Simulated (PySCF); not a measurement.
Gas-phase reaction: SiF4 + 3 Si + 2 H2 = 4 SiHF

Computed with PySCF and rigid-rotor harmonic-oscillator thermochemistry at 1 bar. † marks an energy on the PBE0/def2-TZVP geometry and frequencies; other levels use their own. MP2 freezes the core. 6-31G* has spherical d functions here. Open shells (unrestricted): Si (multiplicity 3, electronic degeneracy 9); the rest are closed-shell singlets. Spin-orbit splitting is ignored; it lowers the true energy and changes the entropy of Si. B3LYP is the form with VWN-RPA correlation. SiHF: computed as isolated molecules; such fragments, hydroxides, amides, oligomers or adducts are transient or little studied in the gas. MP2 isn't extrapolated to the basis-set limit; its ΔH°(298 K) is -281.3 kJ in def2-SVP and -310.8 kJ in def2-TZVPP. The harmonic model lacks anharmonicity and excited electronic states, which grow with temperature; levels with a mode under 35 cm⁻¹ are left out.

ΔH° and ΔS° at 298 K: B3LYP/6-31G* -346 kJ, -95 J/K; MP2/def2-TZVPP† -311 kJ, -94 J/K; PBE/def2-TZVP† -398 kJ, -94 J/K; r2SCAN/def2-TZVP† -320 kJ, -94 J/K.

Q: With the heat capacities included, give log10 K (1 bar) at 500, 600, 1000, 1200, 1400 K from B3LYP/6-31G*, MP2/def2-TZVPP†, PBE/def2-TZVP†, r2SCAN/def2-TZVP†.

A: 
```csv
T (K),B3LYP/6-31G*,MP2/def2-TZVPP†,PBE/def2-TZVP†,r2SCAN/def2-TZVP†
500,31.0,27.3,36.4,28.3
600,24.8,21.7,29.3,22.6
1000,12.2,10.4,15.0,10.9
1200,9.1,7.5,11.3,8.0
1400,6.8,5.5,8.7,5.8
```
